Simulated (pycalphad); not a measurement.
Computed with pycalphad from the COST 507 light-alloy database (1999), at 1 atm. The database dates from 1999; later assessments differ in places, in temperatures and in the compounds included. Kinetics are ignored, which matters at the lower temperatures.

Molar enthalpy of Al-0.1292Li-0.6152Mg (wt.%) in equilibrium (SER reference):

```csv
T (K),H (kJ/mol),phases
1100,33.94,LIQUID
1060,32.67,LIQUID
1020,31.40,LIQUID
980,30.13,LIQUID
940,28.86,LIQUID
900,16.95,FCC_A1
860,15.65,FCC_A1
820,14.39,FCC_A1
780,13.15,FCC_A1
740,11.95,FCC_A1
700,10.77,FCC_A1
660,9.60,FCC_A1
620,8.46,FCC_A1
580,7.34,FCC_A1
540,6.23,FCC_A1
500,5.14,FCC_A1
460,4.07,FCC_A1
420,3.02,FCC_A1
380,1.99,FCC_A1
```

Cooling from 940 K to 900 K, across the freezing range, releases 11.9 kJ/mol, or 443 J/g. The slope is 32 J/(mol K) in the liquid and 33 J/(mol K) just below the solidus, where it includes any heat of precipitation. Liquidus 931 K, solidus 924 K. Changes were sought between steps of 40 K, so a narrower field can be missed.

FCC_A1 is fcc.
